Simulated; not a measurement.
**S on Au(110): change of the work function**

Wanted: Δφ(θ) for S/Au(110), starting from the shortbridge site.

Calculated with an electronic-structure code; plane-wave DFT, PBE-D3(BJ), built-in PAW, in the first sound run; inputs show where later runs differ.

**1. Set-up**

The cell holds 5 atoms: 5 Au. Its edges and angles: a = 4.080 Å, b = 2.885 Å, c = 23.770 Å, α = 90.0°, β = 90.0°, γ = 90.0°. Vacuum lies along c.

**2. The clean slab**

The bare slab comes first, as the zero from which every change is counted. The two lowest layers are held at bulk places and the upper ones relax. The dipole correction removes the false field that a one-sided slab makes across the periodic vacuum, so each face gets a flat vacuum level of its own.

The input, input.yaml:

```yaml
crystal:
  lattice:
    - [4.08, 0.0, 0.0]
    - [0.0, 2.8849956672, 0.0]
    - [0.0, 0.0, 23.7699913345]
  atoms:
    - { symbol: Au, position: [0.0, 0.0, 0.3786286614] }
    - { symbol: Au, position: [0.5, 0.5, 0.4393143307] }
    - { symbol: Au, position: [0.0, 0.0, 0.5] }
    - { symbol: Au, position: [0.5, 0.5, 0.5606856693] }
    - { symbol: Au, position: [0.0, 0.0, 0.6213713386] }
kpoints:
  mp_grid: { grid: [7, 10, 1] }
hamiltonian:
  xc: pbe
  dispersion: d3bj
scf:
  occupations: { method: fermi_dirac, width: 0.1 }
  convergence: { dr2_threshold: 1.0e-08 }
efield:
  axis: 3
  dipole_correction: true
  ramp_position: 0.97
  ramp_width: 0.06
relax:
  f_tol: 0.02
  max_steps: 60
  constraints: [{ sites: [0, 1] }]
output:
  write_potential: true
  write_density: true
  volumetric_format: npy
```

Launch:

```bash
dft run input.yaml --threads 4 --pin off --max-ram 12288MiB --backend cpu --events-out ev --progress --plain --runs-dir out
```

Numbers of over 12 decimals in the logs are rounded to 6 here.

Log:

```text
Engine: dft, aarch64-unknown-linux-gnu
Pseudopotentials: kind: paw
Pseudopotential: Au, paw, valence charge 19, recommended cutoff 420 eV (normal), Au.paw
Functional definition: PBE
  parameter kappa = 0.804
  parameter beta = 0.066725
  exchange = pbe_x(kappa = kappa, mu = beta*pi^2/3)
  correlation = pbe_c(beta = beta)
Crystal: 5 atoms, lattice volume = 279.791 Å³
Basis set: ecut = 420 eV, 5463 PW (Γ), exchange–correlation on 60×40×320 points (8 copies of the dense FFT grid, shifted against one another)
Bands: 57, of which v1, the nominal top of the filled ones, is band 48 counted from 1 (47 counted from 0)
Symmetry: 4 space group operations
k-points: 24 of 70
Non-local potential: Au, projectors of the file, l = 0: 3, l = 1: 2, l = 2: 2, l = 3: 1
PAW form: soft (Blöchl's): semilocal exchange-correlation on the pseudo side does not see the compensation charge
PAW one-centre angular grid: Au, 590 points (default); XC on 64 Gauss nodes
Initial density: superposition of atomic densities (neutral atoms: chi_scale 0, normalization atom), corrected by the library's trained network
Initial wavefunctions: pseudopotential atomic-orbital guess
Functional: x = pbe(κ = 0.804, μ = 0.219515), c = pbe(β = 0.066725)
SCF iter   1: F=—  HF=-65747.498307 eV  |F-HF|=—  |Δ(HF+E_count)|=         —  Δρ=2.20e-3  dr2=1.01e-1  ethr=1.77e-3  p=0.000 e·Å  D=4.73e-14 V/Å  ΔV_dip=-0.00 eV  dr2_dipole=4.62e-8  V_vac-E_F(+/−)=4.69/4.69 eV  ⟨swp⟩=8.5  Hψ=5885  notcnv=0  defer=17
efield: sawtooth ramp at fractional position 0.9700 (set: `efield.ramp_position`, or a place that a band, a saddle search or an elastic batch's reference lends), width 0.0600; the density the first Hamiltonian is built on has a dipole p = 0.000 e·Å; the dipole correction subtracts the counter field D = 4.73e-14 V/Å, which shifts the + side's vacuum level by -0.00 eV against the − side's; the planar-averaged density in the ramp window peaks in size at 5.0e-6 e/Å³
preconditioner: auto → LDOS  [metal: Δε(μ)=0.060 eV  Ē_g=8.421 eV  σ=0.100 eV  W_gap=0.15  n_scr=52 (ndim 8)  ℏωp=16.5 eV  f_vac=0.631  D(μ)=1.71/eV (n_scr^D=6)  β→1.0]
SCF iter   2: F=—  HF=-65747.508262 eV  |F-HF|=—  |Δ(HF+E_count)|=   9.96e-3  Δρ=2.29e-3  dr2=4.74e-2  ethr=1.06e-4  p=-0.000 e·Å  D=-2.97e-5 V/Å  ΔV_dip=0.00 eV  dr2_dipole=9.20e-8  V_vac-E_F(+/−)=5.08/5.08 eV  ⟨swp⟩=2.6  Hψ=2728  notcnv=0  defer=55
SCF iter   3: F=—  HF=-65747.499496 eV  |F-HF|=—  |Δ(HF+E_count)|=   8.77e-3  Δρ=3.53e-4  dr2=2.35e-4  ethr=4.99e-5  p=-0.000 e·Å  D=-1.08e-5 V/Å  ΔV_dip=0.00 eV  dr2_dipole=1.53e-8  V_vac-E_F(+/−)=5.00/5.00 eV  ⟨swp⟩=2.0  Hψ=2070  notcnv=0  defer=55
SCF iter   4: F=—  HF=-65747.499490 eV  |F-HF|=—  |Δ(HF+E_count)|=   5.59e-6  Δρ=1.24e-4  dr2=4.41e-5  ethr=2.47e-7  p=-0.000 e·Å  D=-2.84e-6 V/Å  ΔV_dip=0.00 eV  dr2_dipole=1.33e-9  V_vac-E_F(+/−)=5.01/5.01 eV  ⟨swp⟩=3.5  Hψ=2949  notcnv=0  defer=55
SCF iter   5: F=—  HF=-65747.499504 eV  |F-HF|=—  |Δ(HF+E_count)|=   1.44e-5  Δρ=3.32e-5  dr2=3.75e-6  ethr=4.64e-8  p=-0.000 e·Å  D=-2.44e-7 V/Å  ΔV_dip=0.00 eV  dr2_dipole=5.65e-11  V_vac-E_F(+/−)=5.01/5.01 eV  ⟨swp⟩=2.0  Hψ=1975  notcnv=0  defer=55
SCF iter   6: F=—  HF=-65747.499532 eV  |F-HF|=—  |Δ(HF+E_count)|=   2.80e-5  Δρ=9.32e-6  dr2=2.35e-7  ethr=3.95e-9  p=-0.000 e·Å  D=-7.64e-8 V/Å  ΔV_dip=0.00 eV  dr2_dipole=8.48e-12  V_vac-E_F(+/−)=5.01/5.01 eV  ⟨swp⟩=2.3  Hψ=2263  notcnv=0  defer=54
SCF iter   7: F=—  HF=-65747.499533 eV  |F-HF|=—  |Δ(HF+E_count)|=   3.52e-7  Δρ=3.52e-6  dr2=6.05e-8  ethr=2.47e-10  p=-0.000 e·Å  D=-2.02e-9 V/Å  ΔV_dip=0.00 eV  dr2_dipole=1.40e-13  V_vac-E_F(+/−)=5.01/5.01 eV  ⟨swp⟩=3.1  Hψ=2646  notcnv=0  defer=54
SCF iter   8: F=-65747.499533 eV  HF=-65747.499533 eV  |F-HF|=2.29e-8  |Δ(HF+E_count)|=   8.99e-9  Δρ=8.33e-7  dr2=1.68e-9  ethr=1.05e-11  p=-0.000 e·Å  D=-5.68e-9 V/Å  ΔV_dip=0.00 eV  dr2_dipole=3.27e-14  V_vac-E_F(+/−)=5.01/5.01 eV  ⟨swp⟩=8.2  Hψ=9797  notcnv=0
SCF 1 converged in 8 iterations: F = -65747.499533 eV  dr2 = 1.68e-9
  greatest PAW one-centre occupation: 1.000 electrons in one spin orbital (limit 2), on the Au atom at site 1 (counted from 0), in its partial waves of l = 0
relax step   1: F+E_penalty+E_count = -65747.49953287 eV  Δ(F+E_penalty+E_count) = +0.000e0 eV  max|allowed force component| = 5.948e-1 eV/Å  Δτ_max = 0.0000 Å  (8 SCF iters, accepted)
Initial density: handed on by an earlier stage of this run
Initial wavefunctions: those handed on with the density
iter 1 solved again at ethr=7.27e-5 eV; its pass at ethr=3.10e-3 eV (dr2=6.91e-2 eV) is discarded
SCF iter   1: F=—  HF=-65747.549556 eV  |F-HF|=—  |Δ(HF+E_count)|=         —  Δρ=4.60e-3  dr2=6.65e-2  ethr=7.27e-5  p=0.000 e·Å  D=1.10e-6 V/Å  ΔV_dip=-0.00 eV  dr2_dipole=5.53e-3  V_vac-E_F(+/−)=5.03/5.03 eV  ⟨swp⟩=1.9  Hψ=5541  notcnv=0  defer=53
efield: sawtooth ramp at fractional position 0.9700 (set: `efield.ramp_position`, or a place that a band, a saddle search or an elastic batch's reference lends), width 0.0600; the density the first Hamiltonian is built on has a dipole p = 0.000 e·Å; the dipole correction subtracts the counter field D = 1.10e-6 V/Å, which shifts the + side's vacuum level by -0.00 eV against the − side's; the planar-averaged density in the ramp window peaks in size at 4.1e-6 e/Å³
preconditioner: auto → LDOS  [metal: Δε(μ)=0.059 eV  Ē_g=8.444 eV  σ=0.100 eV  W_gap=0.14  n_scr=52 (ndim 8)  ℏωp=16.5 eV  f_vac=0.628  D(μ)=1.65/eV (n_scr^D=6)  β→1.0]
SCF iter   2: F=—  HF=-65747.551113 eV  |F-HF|=—  |Δ(HF+E_count)|=   1.56e-3  Δρ=2.86e-3  dr2=6.85e-2  ethr=7.00e-5  p=0.006 e·Å  D=3.73e-3 V/Å  ΔV_dip=-0.09 eV  dr2_dipole=7.51e-3  V_vac-E_F(+/−)=4.91/5.00 eV  ⟨swp⟩=2.0  Hψ=2482  notcnv=0  defer=53
SCF iter   3: F=—  HF=-65747.536880 eV  |F-HF|=—  |Δ(HF+E_count)|=   1.42e-2  Δρ=6.08e-4  dr2=1.09e-3  ethr=7.00e-5  p=0.001 e·Å  D=4.79e-4 V/Å  ΔV_dip=-0.01 eV  dr2_dipole=1.56e-5  V_vac-E_F(+/−)=5.00/5.01 eV  ⟨swp⟩=2.0  Hψ=2135  notcnv=0  defer=53
SCF iter   4: F=—  HF=-65747.536681 eV  |F-HF|=—  |Δ(HF+E_count)|=   1.99e-4  Δρ=2.15e-4  dr2=1.67e-4  ethr=1.15e-6  p=0.001 e·Å  D=6.55e-4 V/Å  ΔV_dip=-0.02 eV  dr2_dipole=1.87e-6  V_vac-E_F(+/−)=4.98/5.00 eV  ⟨swp⟩=2.8  Hψ=2601  notcnv=0  defer=53
SCF iter   5: F=—  HF=-65747.536648 eV  |F-HF|=—  |Δ(HF+E_count)|=   3.32e-5  Δρ=5.17e-5  dr2=9.60e-6  ethr=1.76e-7  p=0.001 e·Å  D=5.55e-4 V/Å  ΔV_dip=-0.01 eV  dr2_dipole=5.66e-7  V_vac-E_F(+/−)=4.99/5.00 eV  ⟨swp⟩=2.0  Hψ=1971  notcnv=0  defer=53
SCF iter   6: F=—  HF=-65747.536667 eV  |F-HF|=—  |Δ(HF+E_count)|=   1.87e-5  Δρ=1.31e-5  dr2=7.04e-7  ethr=1.01e-8  p=0.001 e·Å  D=5.29e-4 V/Å  ΔV_dip=-0.01 eV  dr2_dipole=4.95e-8  V_vac-E_F(+/−)=4.99/5.00 eV  ⟨swp⟩=2.1  Hψ=2194  notcnv=0  defer=57
SCF iter   7: F=—  HF=-65747.536667 eV  |F-HF|=—  |Δ(HF+E_count)|=   3.18e-7  Δρ=3.31e-6  dr2=2.68e-8  ethr=7.41e-10  p=0.001 e·Å  D=5.31e-4 V/Å  ΔV_dip=-0.01 eV  dr2_dipole=1.77e-10  V_vac-E_F(+/−)=4.99/5.00 eV  ⟨swp⟩=2.3  Hψ=2256  notcnv=0  defer=57
SCF iter   8: F=-65747.536667 eV  HF=-65747.536667 eV  |F-HF|=9.04e-9  |Δ(HF+E_count)|=   9.33e-8  Δρ=8.80e-7  dr2=2.46e-9  ethr=1.05e-11  p=0.001 e·Å  D=5.35e-4 V/Å  ΔV_dip=-0.01 eV  dr2_dipole=8.18e-12  V_vac-E_F(+/−)=4.99/5.00 eV  ⟨swp⟩=10.1  Hψ=9601  notcnv=0
SCF 2 converged in 8 iterations: F = -65747.536667 eV  dr2 = 2.46e-9
relax step   2: F+E_penalty+E_count = -65747.53666716 eV  Δ(F+E_penalty+E_count) = -3.713e-2 eV  max|allowed force component| = 1.399e-1 eV/Å  Δτ_max = 0.1948 Å  (8 SCF iters, accepted)
SCF iter   1: F=—  HF=-65747.539784 eV  |F-HF|=—  |Δ(HF+E_count)|=         —  Δρ=1.02e-3  dr2=2.94e-3  ethr=3.25e-5  p=0.001 e·Å  D=5.36e-4 V/Å  ΔV_dip=-0.01 eV  dr2_dipole=9.93e-5  V_vac-E_F(+/−)=4.98/5.00 eV  ⟨swp⟩=3.3  Hψ=3317  notcnv=0  defer=57
efield: sawtooth ramp at fractional position 0.9700 (set: `efield.ramp_position`, or a place that a band, a saddle search or an elastic batch's reference lends), width 0.0600; the density the first Hamiltonian is built on has a dipole p = 0.001 e·Å; the dipole correction subtracts the counter field D = 5.36e-4 V/Å, which shifts the + side's vacuum level by -0.01 eV against the − side's; the planar-averaged density in the ramp window peaks in size at 3.7e-6 e/Å³
preconditioner: auto → LDOS  [metal: Δε(μ)=0.035 eV  Ē_g=8.447 eV  σ=0.100 eV  W_gap=0.09  n_scr=52 (ndim 8)  ℏωp=16.5 eV  f_vac=0.629  D(μ)=1.66/eV (n_scr^D=6)  β→1.0]
SCF iter   2: F=—  HF=-65747.539985 eV  |F-HF|=—  |Δ(HF+E_count)|=   2.01e-4  Δρ=6.51e-4  dr2=3.33e-3  ethr=3.09e-6  p=0.000 e·Å  D=2.36e-5 V/Å  ΔV_dip=-0.00 eV  dr2_dipole=1.91e-4  V_vac-E_F(+/−)=5.01/5.01 eV  ⟨swp⟩=2.2  Hψ=2721  notcnv=0  defer=57
SCF iter   3: F=—  HF=-65747.539292 eV  |F-HF|=—  |Δ(HF+E_count)|=   6.94e-4  Δρ=1.74e-4  dr2=1.16e-4  ethr=3.09e-6  p=0.001 e·Å  D=5.87e-4 V/Å  ΔV_dip=-0.01 eV  dr2_dipole=7.88e-7  V_vac-E_F(+/−)=4.99/5.00 eV  ⟨swp⟩=2.0  Hψ=2147  notcnv=0  defer=57
SCF iter   4: F=—  HF=-65747.539266 eV  |F-HF|=—  |Δ(HF+E_count)|=   2.52e-5  Δρ=5.69e-5  dr2=1.29e-5  ethr=1.22e-7  p=0.001 e·Å  D=4.70e-4 V/Å  ΔV_dip=-0.01 eV  dr2_dipole=5.96e-7  V_vac-E_F(+/−)=4.99/5.00 eV  ⟨swp⟩=3.5  Hψ=2971  notcnv=0  defer=57
SCF iter   5: F=—  HF=-65747.539247 eV  |F-HF|=—  |Δ(HF+E_count)|=   1.95e-5  Δρ=1.17e-5  dr2=5.25e-7  ethr=1.35e-8  p=0.001 e·Å  D=4.59e-4 V/Å  ΔV_dip=-0.01 eV  dr2_dipole=2.87e-8  V_vac-E_F(+/−)=4.99/5.00 eV  ⟨swp⟩=2.2  Hψ=2031  notcnv=0  defer=57
SCF iter   6: F=—  HF=-65747.539276 eV  |F-HF|=—  |Δ(HF+E_count)|=   2.95e-5  Δρ=3.41e-6  dr2=4.82e-8  ethr=5.53e-10  p=0.001 e·Å  D=4.56e-4 V/Å  ΔV_dip=-0.01 eV  dr2_dipole=2.43e-9  V_vac-E_F(+/−)=4.99/5.00 eV  ⟨swp⟩=2.5  Hψ=2652  notcnv=0  defer=57
SCF iter   7: F=-65747.539276 eV  HF=-65747.539276 eV  |F-HF|=8.77e-9  |Δ(HF+E_count)|=   3.53e-8  Δρ=6.46e-7  dr2=1.24e-9  ethr=1.05e-11  p=0.001 e·Å  D=4.51e-4 V/Å  ΔV_dip=-0.01 eV  dr2_dipole=5.17e-11  V_vac-E_F(+/−)=4.99/5.00 eV  ⟨swp⟩=10.4  Hψ=9601  notcnv=0
SCF 3 converged in 7 iterations: F = -65747.539276 eV  dr2 = 1.24e-9
relax step   3: F+E_penalty+E_count = -65747.53927639 eV  Δ(F+E_penalty+E_count) = -2.609e-3 eV  max|allowed force component| = 7.606e-3 eV/Å  Δτ_max = 0.0436 Å  (7 SCF iters, accepted)
NSCF: frozen V_eff on 24 k-points
the band table was solved once a step of the walk had ended and its energy, with any forces and stress, was formed, with the checks that follow a solve (7592 applications of the Hamiltonian). They found nothing against the state; the energy, forces and stress were not computed again (output.eigenvalues in the input reference)
WARN: The output density's exchange-correlation potential varies sharply where the density is thin. Do not read a vacuum level from v_tot or v_xc, or from such a field of the output density. On a cell that repeats whose density bears no net charge and no dipole along the vacuum's axis use v_es (v_loc + v_h of the components); under efield.dipole_correction with no amplitude use v_es + v_field, which holds any externa [...]
SCF converged after 7 iterations
Free energy (F): -65747.539276 eV
Harris-Foulkes:  -65747.539276 eV  (|F-HF|=8.77e-9)
Internal energy: -65747.485403 eV  (E = F + TS)
E sigma→0 (E₀):  -65747.512340 eV
Entropy (-TS):   -0.053873 eV (-10.775 meV/atom)
Fermi energy:    2.742411 eV
Dipole field:    D = 0.000443 V/Å  (p = 0.000685 e·Å, saw-weighted, corrected)
Work function:   Φ+ = 4.9927 eV   Φ− = 5.0032 eV
Levels:          The Fermi level and band energies are counted from a zero that moves with the ramp; work functions are not
--- Per-component energies (eV) ---
  E_band       = -2688.933880
  E_kinetic    = 3021.960438
  E_local      = -141088.380642  (includes V_loc(G=0)·N_el)
  E_nonlocal   = 372.510069
  E_hartree    = 69093.248020
  E_xc         = -1136.620791
  E_vxc        = -1371.213969  (∫ρ·V_xc dr)
  E_paw        = -48534.899054  (= ΣΔE_a)
  E_vpaw       = -1810.319164  (= ΣTr[D̂ρ^β])
  E_aug_tail   = 0.007268  (compensation charges beyond the density's cutoff)
  E_efield     = 0.000000  (sawtooth field / dipole correction)
  E_vefield    = -0.002163  (∫n·V_field dr)
  E_ewald      = 52526.917605
  E_disp       = -2.228316  (pairwise vdW)
  E_smearing   = -0.053873  (= −TS)
  E_closure    = 0.000000  (closes the sum)
  Σ components = -65747.539276   (vs F -65747.539276, Δ=0.00e0)
--- Forces (eV/Å), atoms counted from 1 ---
  atom   1  Au     0.00000000    -0.00000000     0.23919264
  atom   2  Au    -0.00000000     0.00000000    -0.24489567
  atom   3  Au    -0.00000000     0.00000000    -0.00193540
  atom   4  Au    -0.00000000    -0.00000000     0.00760617
  atom   5  Au    -0.00000000    -0.00000000     0.00003517
  max |Σ_I F_I| component: 2.91e-6 eV/Å
--- Band table (eV; the first three rows and the last of 24) ---
  k-point 0: bands = [... 44 lower, 0.7999, 0.9447, 1.2149, 1.3743, 3.2606, 5.4145, 5.9909, 7.4643, ... 5 higher]
  k-point 1: bands = [... 44 lower, 0.6986, 0.9663, 1.1346, 1.4772, 3.5019, 6.0125, 6.2101, 7.6552, ... 5 higher]
  k-point 2: bands = [... 44 lower, 0.6334, 0.8904, 1.2160, 1.7784, 4.1396, 6.7669, 7.4253, 8.0624, ... 5 higher]
  k-point 23: bands = [... 44 lower, 1.1509, 3.2715, 3.4744, 5.5699, 5.6458, 6.2417, 6.2986, 6.6329, ... 5 higher]
--- Relaxed structure (3 steps of the walk, 3 accepted, 0 SCFs on fresh bases) ---
  F+E_penalty+E_count = -65747.53927639 eV   max|allowed force component| = 7.606e-3 eV/Å
  atoms:
    - { symbol: Au, position: [0.0, 0.0, 0.3786286614] }
    - { symbol: Au, position: [0.5, 0.500000, 0.439314] }
    - { symbol: Au, position: [0, 0, 0.501963] }
    - { symbol: Au, position: [0.5, 0.500000, 0.567048] }
    - { symbol: Au, position: [0, 0, 0.623866] }
```

Run time: 27 s. Hardware: 4 threads of Arm Neoverse V2, shared host; peak memory 0.72 GiB; 1.7 min of CPU time.

Relaxation path:

| step | energy less that of the first step (eV) | largest force component (eV/Å) |
| --- | --- | --- |
| 1 | 0.0000 | 0.5948 |
| 2 | -0.0371 | 0.1399 |
| 3 | -0.0397 | 0.0076 |

The run keeps the 4 symmetry operations that it works with, so distortions that break them were not tested.

The atoms that moved most (Å):

| atom | dx | dy | dz | length |
| --- | --- | --- | --- | --- |
| Au4 | 0.000 | 0.000 | 0.151 | 0.151 |
| Au5 | 0.000 | 0.000 | 0.059 | 0.059 |
| Au3 | 0.000 | 0.000 | 0.047 | 0.047 |

Final coordinates:

```xyz
5
Lattice="4.0800 0.0000 0.0000 0.0000 2.8850 0.0000 0.0000 0.0000 23.7700" Properties=species:S:1:pos:R:3
Au    0.0000    0.0000    9.0000
Au    2.0400    1.4425   10.4425
Au    0.0000    0.0000   11.9317
Au    2.0400    1.4425   13.4787
Au    0.0000    0.0000   14.8293
```

This step gave:

```
energy at zero smearing   : -65747.5123 eV
work function, upper face : 4.993 eV
dipole along the normal   : 6.85e-4 e·Å
```

Running mean over 1.442 Å of the planar mean; the ramp of the sawtooth is left out. Table of electron's electrostatic potential energy less the Fermi level by z:

| z (Å) | electron's electrostatic potential energy less the Fermi level (eV) |
| --- | --- |
| 3.0 | 5.00 |
| 3.5 | 5.00 |
| 4.0 | 5.00 |
| 4.5 | 5.00 |
| 5.0 | 5.00 |
| 5.5 | 5.00 |
| 6.0 | 4.99 |
| 6.5 | 4.94 |
| 7.0 | 4.73 |
| 7.5 | 3.81 |
| 8.0 | 0.726 |
| 8.5 | -3.70 |
| 9.0 | -7.01 |
| 9.5 | -8.09 |
| 10.0 | -8.33 |
| 10.5 | -8.31 |
| 11.0 | -8.19 |
| 11.5 | -8.18 |
| 12.0 | -8.06 |
| 12.5 | -7.74 |
| 13.0 | -7.84 |
| 13.5 | -8.61 |
| 14.0 | -9.07 |
| 14.5 | -8.63 |
| 15.0 | -6.45 |
| 15.5 | -2.26 |
| 16.0 | 2.02 |
| 16.5 | 4.30 |
| 17.0 | 4.82 |
| 17.5 | 4.95 |
| 18.0 | 4.98 |
| 18.5 | 4.99 |
| 19.0 | 4.99 |
| 19.5 | 4.99 |
| 20.0 | 4.99 |
| 20.5 | 4.99 |

The relaxation took 3 steps and lowered the energy by 0.040 eV; the largest force on the free atoms ends at 0.0076 eV/Å.

The work function of the upper face is 4.99 eV.

[end of part 1 of 4]

[Logs are printed without paths, hosts, clocks, repeated set-up lines and the standing remarks that a program may print on its own settings, such as how far it seeks lower states.]

[Hosts, paths, dates, database ids (printed as entryN), source tags and the programs' standing remarks are cut or masked in the printed files.]

[Maps of the electrostatic potential energy from the program leave out the sawtooth potential of an applied field or a dipole correction, so their vacuum need not be flat; planar profiles and work functions include it.]
